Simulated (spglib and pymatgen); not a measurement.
The cell below is in an arbitrary setting: basis, origin, orientation and order of atoms are not standard.

```
CELL_PARAMETERS angstrom
    -10.13122     6.18600     0.00000
      4.56518     6.18600   -12.22209
    -10.13122     0.00000     0.00000
ATOMIC_POSITIONS crystal
  Br 0.66948 0.30820 0.95100
  Br 0.02883 0.43086 0.81118
  Br 0.16534 0.80820 0.45514
  Br 0.95827 0.03326 0.48410
  Br 0.69152 0.83618 0.74662
  Br 0.29558 0.62794 0.54866
  Br 0.31762 0.15592 0.34428
  Br 0.89976 0.12794 0.94448
  Br 0.62037 0.40125 0.40402
  Br 0.82176 0.65592 0.84014
  Br 0.02835 0.90125 0.99604
  Br 0.95875 0.56287 0.29924
  Br 0.08734 0.33618 0.35080
  Br 0.56067 0.93086 0.27934
  Br 0.42643 0.53326 0.01594
  Br 0.36673 0.06287 0.89126
  S  0.73797 0.21241 0.51187
  S  0.28843 0.71241 0.96141
  S  0.24913 0.25171 0.78341
  S  0.69867 0.75171 0.33387
  W  0.02223 0.27410 0.85924
  W  0.10631 0.69002 0.29460
  W  0.88079 0.77410 0.00068
  W  0.96487 0.19002 0.43604
```

Question: Determine the space group and list the independent atoms.

Answer: Monoclinic, point group 2/m, Pearson symbol mP24; the primitive cell holds 24 atoms. Sites, in one of the equivalent choices of origin:

Space group P2₁/c (No. 14); a = 10.131 Å, b = 6.186 Å, c = 13.047 Å, α = γ = 90.00°, β = 110.48°

| atom | site | symmetry | x | y | z |
|---|---|---|---|---|---|
| W | 4e | 1 | 0.2403 | 0.0707 | 0.0420 |
| S | 4e | 1 | 0.3913 | 0.2752 | 0.0197 |
| Br | 4e | 1 | 0.1988 | 0.2341 | 0.1988 |
| Br | 4e | 1 | 0.7970 | 0.1979 | 0.1041 |
| Br | 4e | 1 | 0.0207 | 0.2521 | 0.4239 |
| Br | 4e | 1 | 0.6168 | 0.2960 | 0.3308 |

Coordinates from mp-561582 of the Materials Project (computed, not measured). By spglib and pymatgen, symprec 0.01 Å.
